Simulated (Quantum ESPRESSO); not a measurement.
Input and output of a zone-centre phonon calculation for InP (F-43m, 2 atoms in the cell) (Quantum ESPRESSO).

Level of theory: LDA (PZ), GBRV 1.5 ultrasoft (LDA) pseudopotentials (plane waves; Quantum ESPRESSO).

```
CELL_PARAMETERS angstrom
      0.00000     2.92619     2.92619
      2.92619     0.00000     2.92619
      2.92619     2.92619     0.00000
ATOMIC_POSITIONS crystal
  In 0.00000 0.00000 0.00000
  P  0.25000 0.25000 0.25000
```

Reference input (self-consistent single point, DFT, LDA (PZ), plane waves, GBRV 1.5 ultrasoft (LDA) pseudopotentials): ecutwfc = 40 Ry; ecutrho = 200 Ry; occupations = smearing; smearing = fd; degauss = 0.00147 Ry; potentials = {In: in_lda_v1.4.uspp.F.UPF, P: p_lda_v1.5.uspp.F.UPF}; K_POINTS = automatic 7 7 7 0 0 0; conv_thr = 1e-10 Ry. This run's input differs from it in these lines:

```diff
@@ -14,8 +14,7 @@
   ecutrho = 200,
-  occupations = 'smearing',
-  smearing = 'fd',
-  degauss = 0.00147,
+  occupations = 'fixed',
+  nbnd = 15,
 /
 &electrons
-  conv_thr = 1.0d-10,
+  conv_thr = 7.3e-13,
 /
```

Step 2 (ph.x):

```fortran
phonons at the zone centre
&inputph
  prefix = 'InP',
  outdir = './tmp/',
  tr2_ph = 1.0d-14,
  fildyn = 'dyn.G',
  epsil = .true.,
/
0.0 0.0 0.0
```

Step 3 (dynmat.x):

```fortran
&input
  fildyn = 'dyn.G',
  asr = 'simple',
/
```

Output (repeated stretches shortened):

Output of step 1:

```
     Self-consistent Calculation

     iteration #  1     ecut=    40.00 Ry     beta= 0.70

     total energy              =    -147.31458984 Ry
     estimated scf accuracy    <       2.67191816 Ry

     iteration #  2     ecut=    40.00 Ry     beta= 0.70

     total energy              =    -148.38455832 Ry
     estimated scf accuracy    <       1.64291687 Ry

     iteration #  3     ecut=    40.00 Ry     beta= 0.70

     total energy              =    -148.69944145 Ry
     estimated scf accuracy    <       0.02235571 Ry

   [... 6 blocks of this kind left out ...]

     iteration # 10     ecut=    40.00 Ry     beta= 0.70

     total energy              =    -148.70312414 Ry
     estimated scf accuracy    <          2.4E-12 Ry

     iteration # 11     ecut=    40.00 Ry     beta= 0.70
     End of self-consistent calculation

     highest occupied, lowest unoccupied level (ev):     6.7942    7.2733

!    total energy              =    -148.70312414 Ry
     estimated scf accuracy    <          4.1E-14 Ry

     convergence has been achieved in  11 iterations

     Forces acting on atoms (cartesian axes, Ry/au):

     atom    1 type  1   force =    -0.00000000    0.00000000   -0.00000000
     atom    2 type  2   force =     0.00000000   -0.00000000    0.00000000

     Total force =     0.000000     Total SCF correction =     0.000000

          total   stress  (Ry/bohr**3)                   (kbar)     P=      -15.88
  -0.00010797  -0.00000000   0.00000000          -15.88       -0.00        0.00
   0.00000000  -0.00010797  -0.00000000            0.00      -15.88       -0.00
   0.00000000   0.00000000  -0.00010797            0.00        0.00      -15.88

   JOB DONE.
```

Output of step 2:

```
     Reading xml data from directory:

     ./tmp/InP.save/

     G-vector sticks info
     --------------------
     sticks:   dense  smooth     PW     G-vecs:    dense   smooth      PW
     Sum         847     673    211                16265    11575    1989

     Reading collected, re-writing distributed wavefunctions in ./tmp/

     Number and degeneracy of irreps per q-point
       N         xq(1)         xq(2)         xq(3)   N irreps
       1   0.000000000   0.000000000   0.000000000       2
        3   3

     Calculation of q =    0.0000000   0.0000000   0.0000000

     phonons at the zone centre

     bravais-lattice index     =            0
     lattice parameter (alat)  =       7.8202  a.u.
     unit-cell volume          =     338.1710 (a.u.)^3
   [... lines left out ...]
     Q(r) pseudized with  8 coefficients,  rinner =    1.300   1.300   1.300
                                                       1.300   1.300

     Mode symmetry, T_d (-43m)  point group:

     Electric field:
     Dielectric constant
     Born effective charges as d Force / d E

     Atomic displacements:
     There are    2 irreducible representations

     Representation     1      3 modes -  To be done

     Representation     2      3 modes -  To be done

     Alpha used in Ewald sum =   2.0000
     Electric Fields Calculation

      iter #   1   av.it.:   6.5
      thresh= 1.000E-02 alpha_mix =  0.700 |ddv_scf|^2 =  1.802E-07

      iter #   2   av.it.:  13.6
      thresh= 4.245E-05 alpha_mix =  0.700 |ddv_scf|^2 =  1.046E-08

   [... 3 blocks of this kind left out ...]

      iter #   6   av.it.:  13.4
      thresh= 5.240E-08 alpha_mix =  0.700 |ddv_scf|^2 =  5.206E-15

     End of electric fields calculation
          Dielectric constant in cartesian axis

          (      30.286204709       0.000000000      -0.000000000 )
          (       0.000000000      30.286204709       0.000000000 )
          (       0.000000000      -0.000000000      30.286204709 )

          Effective charges (d Force / dE) in cartesian axis without acoustic sum rule applied (asr)

           atom    1  In    Mean Z*:        2.59216
      Ex  (        2.59216        0.00000        0.00000 )
      Ey  (        0.00000        2.59216        0.00000 )
      Ez  (        0.00000        0.00000        2.59216 )
           atom    2  P     Mean Z*:       -2.88495
      Ex  (       -2.88495       -0.00000        0.00000 )
      Ey  (        0.00000       -2.88495        0.00000 )
      Ez  (       -0.00000        0.00000       -2.88495 )

          Effective charges Sum: Mean:       -0.29279
   [... lines left out ...]
     freq (    3) =      -0.094332 [THz] =      -3.146588 [cm-1]
     freq (    4) =       8.921174 [THz] =     297.578343 [cm-1]
     freq (    5) =       8.921174 [THz] =     297.578343 [cm-1]
     freq (    6) =       8.921174 [THz] =     297.578343 [cm-1]
 **************************************************************************

     Mode symmetry, T_d (-43m)  point group:

     freq (   1-   3) =         -3.1  [cm-1]   --> T_2  G_15 P_4   I+R
     freq (   4-   6) =        297.6  [cm-1]   --> T_2  G_15 P_4   I+R
   JOB DONE.
```

Output of step 3:

```
     diagonalizing the dynamical matrix ...

 q =      0.00000000     0.00000000     0.00000000
 **************************************************************************
     freq (    1) =      -0.000000 [THz] =      -0.000002 [cm-1]
 (  0.000000   0.000000    -0.707107   0.000000     0.000000   0.000000   )
 (  0.000000   0.000000    -0.707107   0.000000     0.000000   0.000000   )
     freq (    2) =      -0.000000 [THz] =      -0.000002 [cm-1]
 ( -0.707107   0.000000     0.000000   0.000000     0.000000   0.000000   )
 ( -0.707107   0.000000     0.000000   0.000000     0.000000   0.000000   )
     freq (    3) =      -0.000000 [THz] =      -0.000002 [cm-1]
 (  0.000000   0.000000     0.000000   0.000000     0.707107   0.000000   )
 (  0.000000   0.000000     0.000000   0.000000     0.707107   0.000000   )
     freq (    4) =       8.921797 [THz] =     297.599116 [cm-1]
 (  0.000000   0.000000    -0.260454   0.000000     0.000000   0.000000   )
 (  0.000000   0.000000     0.965486   0.000000     0.000000   0.000000   )
     freq
     Polarizability (A^3 units)
     multiply by 0.092919 for Clausius-Mossotti correction
       116.786599    0.000000    0.000000
         0.000000  116.786599   -0.000000
        -0.000000    0.000000  116.786599

     IR activities are in (D/A)^2/amu units

# mode   [cm-1]    [THz]      IR
    1     -0.00   -0.0000    0.0000
    2     -0.00   -0.0000    0.0000
    3     -0.00   -0.0000    0.0000
    4    297.60    8.9218    7.0932
    5    297.60    8.9218    7.0932
    6    297.60    8.9218    7.0932

   JOB DONE.
```

The run converged in 11 iterations. 

Summary of the result:
* **Free energy E − TS**: -2023.2091 eV
* **Top of the valence band (on the code's own zero)**: 6.79 eV
* **Gap on the k-point mesh**: 0.48 eV
* **Pressure**: -1.59 GPa
* **Zone-centre frequencies (cm⁻¹; negative means imaginary)**: 0, 0, 0, 298, 298, 298
* **ε∞ at this k-point mesh, which may be far from converged in small-gap cells (xx, yy, zz)**: 30.3, 30.3, 30.3
* **Born charges at this mesh (mean of the diagonal, e)**: In 2.74, P -2.74

The starting cell has typed, rounded lattice constants, without a prior relaxation at this level. Its lattice was rescaled by up to half a per cent. The frequencies listed for the zone centre hold no LO-TO term.
